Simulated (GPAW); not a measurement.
# Polarising H-SnSn-H chair monolayer with a field along the normal

The dipole of the cell at several fields, atoms fixed. What does the strongest field give, and what length does the slope stand for?

Set-up. GPAW 26.7.0, plane waves (500 eV), PAW setups, PBE, 9×9 mesh, a dipole layer in the vacuum; geometry relaxed without an applied field with GPAW. The cell's area is 19.16 Å², and e/ε0 = 180.95 V Å.

Results, with one row withheld:

| field (V/Å) | dipole (e Å) |
| --- | --- |
| −0.2 | −0.0853 |
| −0.1 | −0.0426 |
| −0.05 | −0.0213 |
| 0.05 | 0.0213 |
| 0.1 | 0.0426 |
| 0.2 | 0.0853 |
| 0.3 | ? |

**Question.** What is the dipole at 0.3 V/Å?

A: A line through the 6 points has the slope α = 0.426 e Å per V/Å and the intercept p₀ = −0.0000 e Å (r.m.s. residual 2.8e−05). At 0.3 V/Å it gives p = −0.0000 + 0.426 × 0.3 = 0.1279 e Å; the run gives 0.1280 e Å, so the response stays linear to 0.1 % of the induced part. Dividing by ε0 and the area: α/(ε0 A) = 0.426 × 180.95 / 19.16 = 4.03 Å, against 4.29 Å between the outer nuclei.

Caveats: This is the electronic response alone; ions that move would add to it in polar layers. No run was spin-polarised, so magnetic states weren't tested. Spin-orbit coupling is left out, which matters for the heavier atoms here.

Wall times in the study that this comes from, which may hold more runs than are used here (GPAW, PBE, SnH, 4 atoms, k-mesh 9×9), all on 1 thread of Arm Neoverse V1, shared host:

| run | cutoff | runs | wall time |
| --- | --- | --- | --- |
| relaxation | 600 eV | 1 | 13 min |
| whole script | 500 eV | 8 | 51 s to 2.9 min each |
